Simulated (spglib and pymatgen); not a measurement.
```cif
data_Eu2Ni5Zn5
_chemical_formula_sum 'Eu2 Zn5 Ni5'
_space_group_name_H-M_alt 'Pmmm'
_space_group_IT_number 47
_space_group_name_Hall '-P 2 2'
_cell_length_a 3.93724
_cell_length_b 5.25858
_cell_length_c 8.93952
_cell_angle_alpha 90.000
_cell_angle_beta 90.000
_cell_angle_gamma 90.000
loop_
_space_group_symop_operation_xyz
  'x, y, z'
  '-x, -y, -z'
  '-x, -y, z'
  'x, y, -z'
  'x, -y, -z'
  '-x, y, z'
  '-x, y, -z'
  'x, -y, z'
loop_
_atom_site_label
_atom_site_type_symbol
_atom_site_symmetry_multiplicity
_atom_site_Wyckoff_symbol
_atom_site_fract_x
_atom_site_fract_y
_atom_site_fract_z
_atom_site_occupancy
Eu1 Eu 1 e 0.00000 0.50000 0.00000 1
Eu2 Eu 1 c 0.00000 0.00000 0.50000 1
Zn1 Zn 1 b 0.50000 0.00000 0.00000 1
Zn2 Zn 4 v 0.50000 0.25265 0.25712 1
Ni1 Ni 2 r 0.00000 0.50000 0.34219 1
Ni2 Ni 2 q 0.00000 0.00000 0.16628 1
Ni3 Ni 1 h 0.50000 0.50000 0.50000 1
```

Task: What layers does a cut along (010) meet, and what is the surface unit cell?

Result: Surface mesh 3.937 Å × 8.940 Å, angle 90.0°, area 35.20 Å². The stacking repeats (up to a lateral shift) every 5.259 Å. Layers (atoms within 0.1 Å grouped), per mesh:

```
layer  height (Å)      atoms  gap to next (Å)
-----  ----------  ---------  ---------------
1            0.00  Eu Ni2 Zn             1.33
2            1.33        Zn2             1.30
3            2.63     Eu Ni3             1.30
4            3.93        Zn2             1.33
```

Structure: Materials Project mp-1225527, relaxed with DFT. Analysis: spglib and pymatgen, 0.01 Å.
